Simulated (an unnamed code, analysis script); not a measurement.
## CrSBr: anisotropy, cost against accuracy: cost of one run

unnamed code; unnamed-code DFT, two collinear spin channels, from typed moments; PBE+U, PAW default. The cell holds 12 atoms.

input.yaml

```yaml
crystal:
  lattice:
    - [7.08091228, 0.0, 0.0]
    - [0.0, 4.75547185, 0.0]
    - [0.0, 0.0, 8.39404235]
  atoms:
    - { symbol: Cr, position: [0.25, 0.0, 0.8787434], spin: 3.0 }
    - { symbol: Cr, position: [0.75, 0.0, 0.8787434], spin: -3.0 }
    - { symbol: Cr, position: [0.0, 0.5, 0.1212566], spin: 3.0 }
[... 3 atom lines left out ...]
    - { symbol: S, position: [0.0, 0.0, 0.07049857] }
    - { symbol: S, position: [0.5, 0.0, 0.07049857] }
    - { symbol: Br, position: [0.0, 0.0, 0.66595786] }
    - { symbol: Br, position: [0.5, 0.0, 0.66595786] }
    - { symbol: Br, position: [0.25, 0.5, 0.33404214] }
    - { symbol: Br, position: [0.75, 0.5, 0.33404214] }
magnetization:
  spin_polarized: true
kpoints:
  mp_grid: { grid: [4, 6, 4] }
hamiltonian:
  xc: pbe
  hubbard: { sites: [{ species: Cr, l: d, u_eff: 3.5 }] }
scf:
  occupations: { method: fermi_dirac, width: 0.05 }
  max_iter: 120
  convergence: { dr2_threshold: 1.0e-08 }
```

Started as:

```sh
$ dft run input.yaml --threads 2 --pin off --max-ram 4096MiB --backend cpu --events-out ev --progress --plain --runs-dir out
```

The cutoff in use is 420 eV. For reference, a run of the same kind (6 atoms, 60 k-points, 36 bands, 2,721 plane waves and two spins; 23 SCF cycles) took 35 s and 0.78 GiB on the same hardware.

In doubt: warnings of the run leave room for a lower electronic state (in some of the runs), so energies may not be the lowest and differences between runs may mislead.

**Question.** How long does this run take on 2 threads of Arm Neoverse V2, shared host, and how much memory does it need?

A cutoff of 420 eV is a sphere of radius 10.5 Å⁻¹, so a cell of 283 Å³ holds about V·G³/6π² = 5,524 plane waves. Symmetry cuts the 4×6×4 mesh from 96 to 40 points. The run has 40 k-points, 72 bands, 5,481 plane waves and two spins. Taking the work of a cycle as k-points × spins × bands × plane waves, that is 2.7 times the reference, or 94 s at the reference's 23 cycles. The run needed 24 SCF cycles, which makes it about 98 s. One copy of the wavefunctions takes 0.47 GiB at 16 bytes a coefficient, against 0.18 GiB in the reference; grids, projectors and work arrays come on top. Measured: about 52 s, with a peak of 1.5 GiB. The run was quicker than this simple count says.

[Logs and program files are shortened in this print: banners, set-up blocks, solver, clock and traceback lines can be left out without a mark of their own.]

[Logs are printed without paths, hosts, clocks, repeated set-up lines and the standing remarks that a program may print on its own settings, such as how far it seeks lower states.]

[Hosts, paths, dates, database ids (printed as entryN), source tags and the programs' standing remarks are cut or masked in the printed files.]
